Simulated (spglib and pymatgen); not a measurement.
This cell was written in a non-standard basis with a shifted origin.

```cif
data_Ca6Co2O12Sc2
_chemical_formula_sum 'Ca6 Co2 O12 Sc2'
_space_group_name_H-M_alt 'P 1'
_space_group_IT_number 1
_cell_length_a 6.39640
_cell_length_b 9.23843
_cell_length_c 8.84914
_cell_angle_alpha 121.466
_cell_angle_beta 93.566
_cell_angle_gamma 43.767
loop_
_space_group_symop_operation_xyz
  'x, y, z'
loop_
_atom_site_label
_atom_site_type_symbol
_atom_site_fract_x
_atom_site_fract_y
_atom_site_fract_z
_atom_site_occupancy
Ca1 Ca 0.62670 0.37209 0.83972 1
Ca2 Ca 0.88995 0.47722 0.20809 1
Ca3 Ca 0.38995 0.10884 0.70809 1
Ca4 Ca 0.36345 0.37209 0.47134 1
Ca5 Ca 0.12670 0.10884 0.33972 1
Ca6 Ca 0.86345 0.00372 0.97134 1
Co1 Co 0.37670 0.74047 0.58972 1
Co2 Co 0.87670 0.74047 0.08972 1
O1 O 0.45548 0.07331 0.13211 1
O2 O 0.21702 0.94254 0.50134 1
O3 O 0.13224 0.07331 0.88017 1
O4 O 0.03638 0.87124 0.17810 1
O5 O 0.79792 0.60970 0.54733 1
O6 O 0.95548 0.87124 0.63211 1
O7 O 0.53638 0.53840 0.67810 1
O8 O 0.62116 0.40763 0.29927 1
O9 O 0.12116 0.53840 0.79927 1
O10 O 0.63224 0.94254 0.38017 1
O11 O 0.29792 0.40763 0.04733 1
O12 O 0.71702 0.60970 0.00134 1
Sc1 Sc 0.12670 0.74047 0.33972 1
Sc2 Sc 0.62670 0.74047 0.83972 1
```

Problem. Reduce this cell to its standard setting and name the space group.

Solution. Trigonal, point group -3m, Pearson symbol hR22; the primitive cell holds 22 atoms. Sites, in one of the equivalent choices of origin:

Space group R-3c, hexagonal axes (No. 167); a = b = 9.238 Å, c = 10.591 Å, α = β = 90.00°, γ = 120.00°

```tsv
atom	site	symmetry	x	y	z
Ca	18e	.2	0.3684	0.3684	0.2500
Sc	6a	32	0.0000	0.0000	0.2500
Co	6b	-3.	0.0000	0.0000	0.0000
O	36f	1	0.1783	0.1545	0.1121
```

The structure is the DFT-relaxed one (GGA, GGA+U or r2SCAN) of Materials Project entry mp-561991. Worked out with spglib and pymatgen to 0.01 Å.
